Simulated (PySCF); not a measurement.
Ge₂H₅, charge +1, multiplicity 1. Atoms are numbered in the order given.

```xyz
7

Ge     1.2496    -0.0038     0.0000
Ge    -1.2352    -0.0006     0.0000
H      2.1229     0.0235    -1.2662
H      2.1229     0.0235     1.2662
H     -1.4886     1.5100     0.0000
H     -1.6090    -0.7071    -1.2981
H     -1.6090    -0.7071     1.2981
```
Charge +1, spin multiplicity 1.

The structure is a stationary point at B3LYP-D3(BJ)/def2-TZVP. The multiplicity is an assumed one; other spin states were not compared. The isomer is the one that the SMILES or the coordinates give; other isomers of the formula were not compared.

Computed with PBE/def2-TZVPD in PySCF.

Mulliken values depend strongly on the basis, most of all with diffuse functions as here. Atomic charges (e):

| atom | Mulliken | IAO |
|---|---|---|
| Ge1 | 0.51 | 0.65 |
| Ge2 | -0.17 | 0.30 |
| H3 | 0.12 | 0.01 |
| H4 | 0.12 | 0.01 |
| H5 | 0.14 | 0.01 |
| H6 | 0.14 | 0.01 |
| H7 | 0.14 | 0.01 |
